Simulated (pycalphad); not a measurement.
**Phase fractions of W-82.7Al (at.%)**

Source of the numbers: pycalphad with the COST 507 light-alloy database (1999); pressure 1 atm. These are 1990s assessments: newer ones move some temperatures and phases. Phase fractions are per mole of atoms. Kinetics are ignored, which matters at the lower temperatures.

```json
[
 {"T (K)": "1700", "liquid": "1.000", "AL7W3": "-", "AL4W": "-", "AL5W": "-"},
 {"T (K)": "1600", "liquid": "(withheld)", "AL7W3": "-", "AL4W": "(withheld)", "AL5W": "-"},
 {"T (K)": "1500", "liquid": "0.169", "AL7W3": "-", "AL4W": "0.831", "AL5W": "-"},
 {"T (K)": "1400", "liquid": "0.149", "AL7W3": "-", "AL4W": "0.851", "AL5W": "-"},
 {"T (K)": "1300", "liquid": "0.141", "AL7W3": "-", "AL4W": "0.859", "AL5W": "-"},
 {"T (K)": "1200", "liquid": "0.138", "AL7W3": "-", "AL4W": "0.862", "AL5W": "-"},
 {"T (K)": "1100", "liquid": "-", "AL7W3": "-", "AL4W": "0.190", "AL5W": "0.810"},
 {"T (K)": "1000", "liquid": "-", "AL7W3": "-", "AL4W": "0.190", "AL5W": "0.810"},
 {"T (K)": "900", "liquid": "-", "AL7W3": "-", "AL4W": "0.190", "AL5W": "0.810"},
 {"T (K)": "800", "liquid": "-", "AL7W3": "-", "AL4W": "0.190", "AL5W": "0.810"},
 {"T (K)": "700", "liquid": "-", "AL7W3": "-", "AL4W": "0.190", "AL5W": "0.810"},
 {"T (K)": "600", "liquid": "-", "AL7W3": "-", "AL4W": "0.190", "AL5W": "0.810"},
 {"T (K)": "500", "liquid": "-", "AL7W3": "-", "AL4W": "0.190", "AL5W": "0.810"}
]
```

### Question
Some entries are withheld; supply them.

### Answer

- 1600, liquid: 0.331
- 1600, AL4W: 0.669

Database names, with the compositions (at.%) that they take in these runs: AL7W3: Al 70 W 30; AL4W: Al 80 W 20; AL5W: Al 83 W 17.
